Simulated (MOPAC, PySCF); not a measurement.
C2H2Cl2, SMILES `Cl/C=C\Cl`, neutral singlet in the gas phase. 

Z-matrix (Å, degrees):
```
C
C 1 1.3285
H 1 1.0822 2 120.57
H 2 1.0822 1 120.57 3 0.00
Cl 2 1.7117 4 114.65 1 -179.95
Cl 1 1.7117 3 114.65 2 179.95
```
Charge 0, spin multiplicity 1.

All levels are single points at this geometry (r2SCAN-D4/def2-TZVP); Pople sets use spherical d functions. Orbital energies aren't observables, and empty levels follow the basis.

PM6 in MOPAC gives HOMO (eV) = -9.89.

**Question.** Estimate the HOMO (eV) from each of these levels: PBE-D3(BJ)/def2-TZVP in PySCF; r2SCAN-D4/def2-TZVP in PySCF; B3LYP/6-311+G** in PySCF; B3LYP/6-31G* in PySCF; SVWN5/6-31G* in PySCF; HF/3-21G in PySCF; AM1 in MOPAC; PM7 in MOPAC.

**Answer.** 
```json
[
 {"level": "PBE-D3(BJ)/def2-TZVP in PySCF", "HOMO (eV)": "-6.19"},
 {"level": "r2SCAN-D4/def2-TZVP in PySCF", "HOMO (eV)": "-6.43"},
 {"level": "B3LYP/6-311+G** in PySCF", "HOMO (eV)": "-7.24"},
 {"level": "B3LYP/6-31G* in PySCF", "HOMO (eV)": "-6.99"},
 {"level": "SVWN5/6-31G* in PySCF", "HOMO (eV)": "-6.16"},
 {"level": "HF/3-21G in PySCF", "HOMO (eV)": "-10.21"},
 {"level": "AM1 in MOPAC", "HOMO (eV)": "-10.10"},
 {"level": "PM7 in MOPAC", "HOMO (eV)": "-10.24"}
]
```
